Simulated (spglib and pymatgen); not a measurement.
Space group Pnma (No. 62); a = 7.6828 Å, b = 4.1054 Å, c = 10.1149 Å, α = 90.00°, β = 90.00°, γ = 90.00°

```json
[
 {"atom": "Sm", "site": "4c", "symmetry": ".m.", "x": "0.2285", "y": "0.2500", "z": "0.3418"},
 {"atom": "Te", "site": "4c", "symmetry": ".m.", "x": "0.0882", "y": "0.2500", "z": "0.6489"},
 {"atom": "As", "site": "4c", "symmetry": ".m.", "x": "0.0928", "y": "0.2500", "z": "0.0386"}
]
```

Problem. Which lines does a powder of this crystal give with Mo Kα radiation (λ = 0.71073 Å)?

Solution. Simulated powder pattern, Mo Kα, λ = 0.71073 Å (kinematic, ideal powder, no thermal factors, no anomalous dispersion; the 30 strongest lines at most, above 1 %, up to 2θ = 45°):

```csv
2θ (°),d (Å),I/Imax (%),hkl
9.65,4.224,8.9,(102)
11.97,3.409,24,(111)
13.22,3.087,43,(103)
13.34,3.059,7.2,(202)
13.87,2.944,34,(112)
14.56,2.805,59,(210)
15.11,2.703,55,(211)
16.16,2.529,12,(004)
16.56,2.468,100,(113)
17.02,2.402,9.6,(104)
17.90,2.285,55,(302)
19.94,2.053,32,(020)
21.71,1.887,7.1,(401)
23.92,1.715,15,(411)
24.00,1.709,17,(123)
24.34,1.686,9.2,(006)
25.02,1.641,28,(215)
26.92,1.527,35,(322)
29.56,1.393,8.5,(405)
29.75,1.384,17,(512)
30.71,1.342,10,(117)
31.15,1.324,8.3,(513)
31.26,1.319,17,(415)
31.66,1.303,8.3,(026)
33.00,1.251,14,(133)
35.92,1.153,9.1,(425)+(218)
36.53,1.134,8.8,(308)
38.16,1.087,7.3,(235)
41.14,1.011,7.8,(713)+(0 0 10)
41.96,0.992,11,(328)
```

Structure: Materials Project mp-1208842, relaxed with DFT. Analysis: spglib and pymatgen, 0.01 Å.
